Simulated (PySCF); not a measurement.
Si(AsH2)(F)2(Me) (CH5AsF2Si), SMILES F[Si]([AsH2])(C)F. Geometry: PBE-D3(BJ)/def2-SVP. The structure was generated by enumeration, and PubChem lists no compound with its InChIKey, so it may never have been made.

Computed equilibrium geometry at PBE-D3(BJ)/def2-SVP (PySCF confirms it by a frequency run) as Cartesian coordinates in Å, and its point group:
point group Cs.
```xyz
10

C      1.5412     1.8090     0.0000
Si    -0.0651     0.8630     0.0000
F     -0.9382     1.3153    -1.3096
F     -0.9382     1.3153     1.3096
As     0.0220    -1.5067     0.0000
H      2.1412     1.5629    -0.8986
H      1.3387     2.8998     0.0000
H      2.1412     1.5629     0.8986
H      1.1011    -1.4576     1.1011
H      1.1011    -1.4576    -1.1011
```
Charge 0, spin multiplicity 1.
